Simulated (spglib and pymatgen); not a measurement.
Space group Cmmm (No. 65); a = 5.278 Å, b = 8.844 Å, c = 4.145 Å, α = 90.00°, β = 90.00°, γ = 90.00°

| atom | site | symmetry | x | y | z |
|---|---|---|---|---|---|
| Ce | 2b | mmm | 0.0000 | 0.5000 | 0.0000 |
| Ga | 4f | ..2/m | 0.2500 | 0.2500 | 0.5000 |
| Cu | 4i | m2m | 0.0000 | 0.1601 | 0.0000 |
| Cu | 2d | mmm | 0.5000 | 0.5000 | 0.5000 |

Problem. Compute the powder pattern for Cu Kα radiation (λ = 1.54184 Å).

Solution. Simulated powder pattern, Cu Kα, λ = 1.54184 Å (kinematic, ideal powder, no thermal factors, no anomalous dispersion; the 30 strongest lines at most, above 1 %, up to 2θ = 90°):

```json
[
 {"2θ (°)": "21.44", "d (Å)": "4.145", "I/Imax (%)": "4.0", "hkl": "(001)"},
 {"2θ (°)": "29.20", "d (Å)": "3.059", "I/Imax (%)": "38", "hkl": "(111)"},
 {"2θ (°)": "29.54", "d (Å)": "3.024", "I/Imax (%)": "25", "hkl": "(021)"},
 {"2θ (°)": "33.97", "d (Å)": "2.639", "I/Imax (%)": "14", "hkl": "(200)"},
 {"2θ (°)": "34.86", "d (Å)": "2.574", "I/Imax (%)": "29", "hkl": "(130)"},
 {"2θ (°)": "39.78", "d (Å)": "2.266", "I/Imax (%)": "41", "hkl": "(220)"},
 {"2θ (°)": "40.52", "d (Å)": "2.226", "I/Imax (%)": "56", "hkl": "(201)"},
 {"2θ (°)": "40.81", "d (Å)": "2.211", "I/Imax (%)": "15", "hkl": "(040)"},
 {"2θ (°)": "41.29", "d (Å)": "2.186", "I/Imax (%)": "100", "hkl": "(131)"},
 {"2θ (°)": "43.68", "d (Å)": "2.072", "I/Imax (%)": "43", "hkl": "(002)"},
 {"2θ (°)": "45.62", "d (Å)": "1.988", "I/Imax (%)": "12", "hkl": "(221)"},
 {"2θ (°)": "46.55", "d (Å)": "1.951", "I/Imax (%)": "8.3", "hkl": "(041)"},
 {"2θ (°)": "56.46", "d (Å)": "1.630", "I/Imax (%)": "6.2", "hkl": "(202)"},
 {"2θ (°)": "57.06", "d (Å)": "1.614", "I/Imax (%)": "13", "hkl": "(132)"},
 {"2θ (°)": "57.88", "d (Å)": "1.593", "I/Imax (%)": "5.4", "hkl": "(311)"},
 {"2θ (°)": "58.87", "d (Å)": "1.569", "I/Imax (%)": "5.0", "hkl": "(241)"},
 {"2θ (°)": "59.45", "d (Å)": "1.555", "I/Imax (%)": "7.5", "hkl": "(151)"},
 {"2θ (°)": "60.54", "d (Å)": "1.529", "I/Imax (%)": "23", "hkl": "(222)"},
 {"2θ (°)": "61.31", "d (Å)": "1.512", "I/Imax (%)": "9.1", "hkl": "(042)"},
 {"2θ (°)": "61.36", "d (Å)": "1.511", "I/Imax (%)": "5.3", "hkl": "(330)"},
 {"2θ (°)": "65.79", "d (Å)": "1.419", "I/Imax (%)": "23", "hkl": "(331)"},
 {"2θ (°)": "67.44", "d (Å)": "1.389", "I/Imax (%)": "12", "hkl": "(061)"},
 {"2θ (°)": "71.50", "d (Å)": "1.320", "I/Imax (%)": "9.4", "hkl": "(400)"},
 {"2θ (°)": "73.61", "d (Å)": "1.287", "I/Imax (%)": "17", "hkl": "(260)"},
 {"2θ (°)": "78.08", "d (Å)": "1.224", "I/Imax (%)": "7.7", "hkl": "(203)"},
 {"2θ (°)": "78.32", "d (Å)": "1.221", "I/Imax (%)": "5.2", "hkl": "(332)"},
 {"2θ (°)": "78.59", "d (Å)": "1.217", "I/Imax (%)": "14", "hkl": "(133)"},
 {"2θ (°)": "85.74", "d (Å)": "1.133", "I/Imax (%)": "3.6", "hkl": "(440)"},
 {"2θ (°)": "87.67", "d (Å)": "1.113", "I/Imax (%)": "11", "hkl": "(402)"},
 {"2θ (°)": "89.69", "d (Å)": "1.093", "I/Imax (%)": "20", "hkl": "(262)"}
]
```

Structure: Materials Project mp-1226676, relaxed with DFT. Analysis: spglib and pymatgen, 0.01 Å.
